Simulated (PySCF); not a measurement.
Gas-phase reaction: SiH + 2 HCl + SiCl ⇌ H3SiSiCl3

Energies from PySCF (xtb for GFN2), thermal terms from the rigid-rotor harmonic-oscillator model, ideal gas at 1 bar. † marks an energy on the PBE0/def2-TZVP geometry and frequencies; other levels use their own. MP2 and CCSD(T) freeze the core. 6-31G* has spherical d functions here. Open shells (unrestricted): SiH (multiplicity 2, electronic degeneracy 4), SiCl (multiplicity 2, electronic degeneracy 4); the rest are closed-shell singlets. GFN2 has no spin-polarisation term. Spin-orbit splitting is ignored; it lowers the true energy and changes the entropy of SiH, SiCl. B3LYP is the form with VWN-RPA correlation. H3SiSiCl3: computed as isolated molecules; such fragments, hydroxides, amides, oligomers or adducts are transient or little studied in the gas. MP2 isn't extrapolated to the basis-set limit; its ΔH°(298 K) is -767.6 kJ in def2-SVP and -810.8 kJ in def2-TZVPP. CCSD(T) isn't extrapolated to the basis-set limit. The harmonic model lacks anharmonicity and excited electronic states, which grow with temperature; levels with a mode under 35 cm⁻¹ are left out. Internal rotation in H3SiSiCl3 is treated as a harmonic vibration of one conformer, which makes the entropy rough.

| level | ΔE electronic, kJ | ΔH°(298 K), kJ | ΔS°(298 K), J/K | ΔG°(1800 K), kJ |
|---|---|---|---|---|
| B3LYP/6-31G* | -756 | -737 | -436 | 19 |
| B3LYP/def2-TZVP† | -751 | -733 | -434 | 18 |
| CCSD(T)/def2-SVP† | -739 | -721 | -434 | 30 |
| GFN2-xTB | -814 | -791 | -416 | -76 |
| HF/def2-TZVP† | -686 | -667 | -434 | 84 |
| MP2/def2-SVP† | -786 | -768 | -434 | -17 |
| MP2/def2-TZVPP† | -829 | -811 | -434 | -60 |
| PBE/def2-SVP | -792 | -775 | -433 | -27 |
| PBE/def2-TZVP† | -786 | -768 | -434 | -17 |
| PBE0/def2-QZVP† | -797 | -779 | -434 | -28 |
ΔH° is lowest at MP2/def2-TZVPP† and highest at HF/def2-TZVP†. No reference value is set beside these.
